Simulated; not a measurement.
Input for the program: R-CCSD(T)/aug-cc-pVDZ on AsH3 (SMILES [AsH3]). The run froze 14 orbitals, filled d shells among them.

Input for the program:
```yaml
crystal:
  periodic: [false, false, false]
  atoms:
    - {symbol: As, position_ang: [-0.16200513, 0.17629576, -0.31535778]}
    - {symbol: H, position_ang: [-1.20082346, -0.91808891, -0.51505773]}
    - {symbol: H, position_ang: [0.96449427, -0.83068732, -0.13223707]}
    - {symbol: H, position_ang: [0.09795560, 0.29750990, -1.81486621]}
basis:
  gaussian:
    orbitals: aug-cc-pVDZ
magnetization: {spin_polarized: false}
correlation: {method: ccsd_t, electrons: outside_noble_gas}
scf: {lower_state_search: off}
```

It printed:

```
Functional definition: HF
[...]
these checks for a lower state are left out or cut short: stability, starts, cluster_reference, orbital_swaps, neighbouring_geometries, increment
integrals: 0.04 GiB planned
675 factors; integrals over basis functions are off by at most 8.7e-4 eV
mean field: 0.13 GiB planned
mean field evaluation 1: about -60841.4654 eV, gradient 8.4e0 eV
mean field evaluation 2: about -60841.4707 eV, gradient 8.4e0 eV
mean field evaluation 4: about -60841.9429 eV, gradient 6.7e-1 eV
mean field evaluation 8: about -60841.9474 eV, gradient 2.7e-2 eV
mean field -60841.94741202 eV, -2235.9003272387 hartree, gradient 2.4e-6 eV, S^2 0.000000; 0 other end points of the search recorded, 0 dependent functions left out
14 core orbitals not correlated
reference -60841.94741202 eV, -2235.9003272387 hartree; 4, 4 occupied and 45, 45 virtual orbitals, 675 factors
second order -3.56655127 eV of doubles, -0.00000000 eV of singles
coupled cluster: 0.10 GiB planned
cycle   1  -4.12978573 eV  change   -5.6e-1 eV  update   5.8e-2
cycle   2  -4.33077826 eV  change   -2.0e-1 eV  update   2.0e-2
cycle   3  -4.34053018 eV  change   -9.8e-3 eV  update   5.3e-3
cycle   4  -4.33964884 eV  change    8.8e-4 eV  update   1.8e-3
cycle   5  -4.33932943 eV  change    3.2e-4 eV  update   5.1e-4
cycle   6  -4.33928160 eV  change    4.8e-5 eV  update   1.4e-4
cycle   7  -4.33930052 eV  change   -1.9e-5 eV  update   4.9e-5
cycle   8  -4.33930420 eV  change   -3.7e-6 eV  update   1.5e-5
cycle   9  -4.33930092 eV  change    3.3e-6 eV  update   3.2e-6
perturbative correction -0.11423977 eV, -0.0041982339 hartree
Total energy: -60846.40095270 eV, -2236.0639918400 hartree
Checks for a lower state left out: stability, starts, cluster_reference, orbital_swaps, neighbouring_geometries, increment
```

The run converged.

Cost: about 1.6 core-seconds (a rough figure).
